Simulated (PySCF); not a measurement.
Gas-phase reaction: 2 BCl₃ + 3 F₂ = 2 BF₃ + 6 Cl

Energies from PySCF (xtb for GFN2), thermal terms from the rigid-rotor harmonic-oscillator model, ideal gas at 1 bar. Table values come from the NASA 1993 polynomials. † marks an energy on the PBE0/def2-TZVP geometry and frequencies; other levels use their own. CCSD(T) freezes the core. 6-31G* has spherical d functions here. Open shells (unrestricted): Cl (multiplicity 2); the rest are closed-shell singlets. GFN2 has no spin-polarisation term. Spin-orbit splitting is ignored; it lowers the true energy and changes the entropy of Cl. B3LYP is the form with VWN-RPA correlation. CCSD(T) isn't extrapolated to the basis-set limit.

```json
[
 {"level": "table", "ΔH°(298 K), kJ": "-737.6"},
 {"level": "B3LYP/6-31G*", "ΔH°(298 K), kJ": "-784.5"},
 {"level": "BLYP/def2-TZVP†", "ΔH°(298 K), kJ": "-684.4"},
 {"level": "CCSD(T)/def2-SVP†", "ΔH°(298 K), kJ": "[?]"},
 {"level": "GFN2-xTB", "ΔH°(298 K), kJ": "-370.5"},
 {"level": "PBE0/def2-SVP†", "ΔH°(298 K), kJ": "[?]"},
 {"level": "ωB97M-V/def2-TZVP†", "ΔH°(298 K), kJ": "[?]"}
]
```

Complete the blanks.


- CCSD(T)/def2-SVP†, ΔH°(298 K), kJ: -832.1
- PBE0/def2-SVP†, ΔH°(298 K), kJ: -700.0
- ωB97M-V/def2-TZVP†, ΔH°(298 K), kJ: -687.8
